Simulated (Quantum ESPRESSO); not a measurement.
# Collinear magnetic orders of KCo2As2 with Quantum ESPRESSO, part 2 of 2

Does KCo2As2 prefer parallel or opposed moments, or none?

Quantum ESPRESSO 7.5; PBE; plane waves with GBRV 1.5 PBE potentials, no spin-orbit coupling.

So far: The starting structure; Start 1: ferro ++; Run 2 (antiferro +−).

## 4. Run 3 (antiferro q=(0,1/2,0) +−+−)

This order needs a doubled cell of 10 atoms. The wavevector q is in fractions of the reciprocal vectors of the crystal's primitive cell, as the cells of these inputs are built from it; moments change sign between cells as cos(2π q·R).

pw.in

```
&CONTROL
  calculation = 'scf'
  prefix = 'pwscf'
  outdir = './tmp'
  pseudo_dir = './pseudo'
  disk_io = 'nowf'
/
&SYSTEM
  ibrav = 0
  celldm(1) = 8
  nat = 10
  ntyp = 4
  ecutwfc = 40
  ecutrho = 280
  nbnd = 68
  occupations = 'smearing'
  smearing = 'fd'
  degauss = 0.00367493
  nspin = 2
  starting_magnetization(1) = 0
  starting_magnetization(2) = 0.1176
  starting_magnetization(3) = -0.1176
  starting_magnetization(4) = 0
/
&ELECTRONS
  conv_thr = 2d-08
  electron_maxstep = 150
  mixing_beta = 0.3
/
ATOMIC_SPECIES
K      39.0983 k_pbe_v1.4.uspp.F.UPF
Co1    58.9332 co_pbe_v1.2.uspp.F.UPF
Co2    58.9332 co_pbe_v1.2.uspp.F.UPF
As     74.9216 as_pbe_v1.uspp.F.UPF
CELL_PARAMETERS alat
  -0.4417161810996    0.4417161810996    1.6109695193512
   0.8834323621992   -0.8834323621992    3.2219390387023
   0.4417161810996    0.4417161810996   -1.6109695193512
ATOMIC_POSITIONS crystal
K       0.0000000000    0.0000000000    0.0000000000
K       0.0000000000    0.5000000000    0.0000000000
Co1     0.7500000000    0.1250000000    0.5000000000
Co2     0.7500000000    0.6250000000    0.5000000000
Co1     0.2500000000    0.3750000000    0.5000000000
Co2     0.2500000000    0.8750000000    0.5000000000
As      0.3465498600    0.1732749300    0.0000000000
As      0.3465498600    0.6732749300    0.0000000000
As      0.6534501400    0.3267250700    0.0000000000
As      0.6534501400    0.8267250700    0.0000000000
K_POINTS automatic
12 6 12 0 0 0
```

On the command line:

```
$ OMP_NUM_THREADS=1 mpirun -n 8 pw.x -nk 8 -in pw.in > pw.out
```

The program printed:

```text
     [... lines left out ...]
Program PWSCF v.7.5 starts
     [... lines left out ...]
     number of atoms/cell      =           10
     [... lines left out ...]
     number of electrons       =       106.00
     number of Kohn-Sham states=           68
     kinetic-energy cutoff     =      40.0000  Ry
     charge density cutoff     =     280.0000  Ry
     scf convergence threshold =      2.0E-08
     [... lines left out ...]
      4 Sym. Ops., with inversion, found ( 2 have fractional translation)
     [... lines left out ...]
     number of k points=   242  Fermi-Dirac smearing, width (Ry)=  0.0037
     [... lines left out ...]
     iteration # 22     ecut=    40.00 Ry     beta= 0.30
     [... lines left out ...]
     Magnetic moment per site  (integrated on atomic sphere of radius R)
     atom   1 (R=0.329)  charge=  8.0610  magn=  0.0000
     atom   2 (R=0.329)  charge=  8.0610  magn=  0.0000
     atom   3 (R=0.223)  charge= 15.2325  magn= -0.0001
     atom   4 (R=0.223)  charge= 15.2325  magn=  0.0001
     atom   5 (R=0.223)  charge= 15.2325  magn= -0.0001
     atom   6 (R=0.223)  charge= 15.2325  magn=  0.0001
     atom   7 (R=0.223)  charge=  2.3431  magn=  0.0000
     atom   8 (R=0.223)  charge=  2.3431  magn= -0.0000
     atom   9 (R=0.223)  charge=  2.3431  magn=  0.0000
     atom  10 (R=0.223)  charge=  2.3431  magn= -0.0000
     [... lines left out ...]
     the Fermi energy is     9.5588 ev
!    total energy              =   -1469.28407124 Ry
     estimated scf accuracy    <          7.3E-09 Ry
     smearing contrib. (-TS)   =      -0.00279686 Ry
     [... lines left out ...]
     total magnetization       =     0.00 Bohr mag/cell
     absolute magnetization    =     0.00 Bohr mag/cell
     convergence has been achieved in  22 iterations
```

It took 54 min on 8 MPI ranks of Arm Neoverse V1, shared host; peak memory 5.4 GiB.

Spin moment in the atom's sphere by atom:

```tsv
atom	spin moment in the atom's sphere (μB)
K1	0.0000
K2	0.0000
Co3	-0.0001
Co4	0.0001
Co5	-0.0001
Co6	0.0001
As7	0.0000
As8	0.0000
As9	0.0000
As10	0.0000
```

Read from the output:

```yaml
smearing_term_ts: 0.03805 eV
magnetization: 0 μB
absolute_magnetization: 0 μB
final_state: non-magnetic
```

## 5. Run 4, typed as no spin polarisation

pw.in

```
&CONTROL
  calculation = 'scf'
  prefix = 'pwscf'
  outdir = './tmp'
  pseudo_dir = './pseudo'
  disk_io = 'nowf'
/
&SYSTEM
  ibrav = 0
  celldm(1) = 8
  nat = 5
  ntyp = 3
  ecutwfc = 40
  ecutrho = 280
  nbnd = 36
  occupations = 'smearing'
  smearing = 'fd'
  degauss = 0.00367493
/
&ELECTRONS
  conv_thr = 1d-08
  electron_maxstep = 150
  mixing_beta = 0.3
/
ATOMIC_SPECIES
K      39.0983 k_pbe_v1.4.uspp.F.UPF
Co     58.9332 co_pbe_v1.2.uspp.F.UPF
As     74.9216 as_pbe_v1.uspp.F.UPF
CELL_PARAMETERS alat
  -0.4417161810996    0.4417161810996    1.6109695193512
   0.4417161810996   -0.4417161810996    1.6109695193512
   0.4417161810996    0.4417161810996   -1.6109695193512
ATOMIC_POSITIONS crystal
K       0.0000000000    0.0000000000    0.0000000000
Co      0.7500000000    0.2500000000    0.5000000000
Co      0.2500000000    0.7500000000    0.5000000000
As      0.3465498600    0.3465498600    0.0000000000
As      0.6534501400    0.6534501400    0.0000000000
K_POINTS automatic
12 12 12 0 0 0
```

The program printed:

```text
     [... lines left out ...]
Program PWSCF v.7.5 starts
     [... lines left out ...]
     number of atoms/cell      =            5
     [... lines left out ...]
     number of electrons       =        53.00
     number of Kohn-Sham states=           36
     kinetic-energy cutoff     =      40.0000  Ry
     charge density cutoff     =     280.0000  Ry
     scf convergence threshold =      1.0E-08
     [... lines left out ...]
     16 Sym. Ops., with inversion, found
     [... lines left out ...]
     number of k points=   163  Fermi-Dirac smearing, width (Ry)=  0.0037
     [... lines left out ...]
     iteration # 15     ecut=    40.00 Ry     beta= 0.30
     [... lines left out ...]
     the Fermi energy is     9.5588 ev
!    total energy              =    -734.64204435 Ry
     estimated scf accuracy    <          8.3E-10 Ry
     smearing contrib. (-TS)   =      -0.00139847 Ry
     [... lines left out ...]
     convergence has been achieved in  15 iterations
```

It took 3.2 min on 8 MPI ranks; peak memory 1.2 GiB; 26 min of CPU time.

Numbers from this step:

```
smearing term TS : 0.01903 eV
final state      : non-magnetic (no spin polarisation)
```

## 6. The states side by side

An order is kept where moments of 0.15 μB or more survive with the typed signs; meshes match where a doubled cell samples the same k points as the first cell.

Orders:

```tsv
start	final state	typed order kept	energy over the lowest (meV a seeded atom)	largest site moment (μB)	net moment (μB a cell of the first run)	mesh matched	CPU time (s)
ferro ++	non-magnetic	no	0.05941	0	0	yes	3336
antiferro +-	non-magnetic	no	0.05939	0	0	yes	3753
antiferro q=(0,1/2,0) +-+-	non-magnetic	no	0.0594	0	0	yes	25684
no spin polarisation	non-magnetic	-	0	0	0	yes	1552
```

## 7. What came out

* lowest state found: non-magnetic (from ferro ++, antiferro +-, antiferro q=(0,1/2,0) +-+- and no spin polarisation)
* largest site moment: 0 μB

The lowest state carries no moment, and no start kept one. Only these 4 starts were compared; other wavevectors, canted and longer-period orders were not.

[Logs and program files are shortened in this print: banners, set-up blocks, solver, clock and traceback lines can be left out without a mark of their own.]

[Logs are printed without paths, hosts, clocks, repeated set-up lines and the standing remarks that a program may print on its own settings, such as how far it seeks lower states.]

[Hosts, paths, dates, database ids (printed as entryN), source tags and the programs' standing remarks are cut or masked in the printed files.]

[Where a cell is said to come from a database of computed structures, the database is the Materials Project.]
